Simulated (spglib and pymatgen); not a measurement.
## CsScCl$_{3}$: a form to analyse

An unreduced description of a crystal follows.

```
CELL_PARAMETERS angstrom
     -2.29179     1.96191    -6.89359
     -5.59722     0.51897     2.00851
     -1.06882     3.84183    13.76950
ATOMIC_POSITIONS crystal
  Cl 0.32867 0.04019 0.95914
  Cl 0.81737 0.21439 0.28494
  Cl 0.83997 0.04019 0.95914
  Cl 0.32867 0.21439 0.28494
  Cl 0.81737 0.55148 0.44784
  Cl 0.83997 0.70309 0.79624
  Cs 0.32867 0.54395 0.45537
  Cs 0.32867 0.71062 0.78870
  Sc 0.32867 0.62729 0.12204
  Sc 0.32867 0.12729 0.12204
```

Q: Reduce this cell to its standard setting and name the space group.

A: Hexagonal, point group 6/mmm, Pearson symbol hP10; the primitive cell holds 10 atoms. Sites, in one of the equivalent choices of origin:

Space group P6₃/mmc (No. 194); a = b = 7.5248 Å, c = 5.9693 Å, α = β = 90.00°, γ = 120.00°

| atom | site | symmetry | x | y | z |
|---|---|---|---|---|---|
| Cs | 2d | -6m2 | 0.6667 | 0.3333 | 0.2500 |
| Sc | 2a | -3m. | 0.0000 | 0.0000 | 0.0000 |
| Cl | 6h | mm2 | 0.1629 | 0.3258 | 0.2500 |

Structure: Materials Project mp-27359, relaxed with DFT. Analysis: spglib and pymatgen, 0.01 Å.
